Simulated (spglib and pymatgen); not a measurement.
# Ho$_{5}$Ni$_{2}$Sb: one structure

```yaml
crystal:
  lattice:
    - [-3.78974, 3.78974, 6.58387]
    - [3.78974, -3.78974, 6.58387]
    - [3.78974, 3.78974, -6.58387]
  atoms:
    - { symbol: Ho, position: [0.52006, 0.70776, 0.50000] }
    - { symbol: Ho, position: [0.47994, 0.29224, 0.50000] }
    - { symbol: Ho, position: [0.70776, 0.20776, 0.18770] }
    - { symbol: Ho, position: [0.29224, 0.79224, 0.81230] }
    - { symbol: Ho, position: [0.20776, 0.02006, 0.50000] }
    - { symbol: Ho, position: [0.79224, 0.97994, 0.50000] }
    - { symbol: Ho, position: [0.02006, 0.52006, 0.81230] }
    - { symbol: Ho, position: [0.97994, 0.47994, 0.18770] }
    - { symbol: Ho, position: [0.00000, 0.00000, 0.00000] }
    - { symbol: Ho, position: [0.50000, 0.50000, 0.00000] }
    - { symbol: Ni, position: [0.36933, 0.86933, 0.23866] }
    - { symbol: Ni, position: [0.63067, 0.13067, 0.76134] }
    - { symbol: Ni, position: [0.86933, 0.63067, 0.50000] }
    - { symbol: Ni, position: [0.13067, 0.36933, 0.50000] }
    - { symbol: Sb, position: [0.75000, 0.75000, 0.00000] }
    - { symbol: Sb, position: [0.25000, 0.25000, 0.00000] }
```

Give the reciprocal lattice vectors (with 2π) and the volume of the Brillouin zone.

rows in 1/Å:
```
0.0000  0.8290  0.4772
0.8290  0.0000  0.4772
0.8290  0.8290  0.0000
```

Zone volume 0.6558 Å⁻³.

How many irreducible k-points remain of a Γ-centred 6×6×6 mesh, with time reversal?

30 of 216.

Structure: Materials Project mp-10500, relaxed with DFT. Worked out with spglib and pymatgen to 0.01 Å.
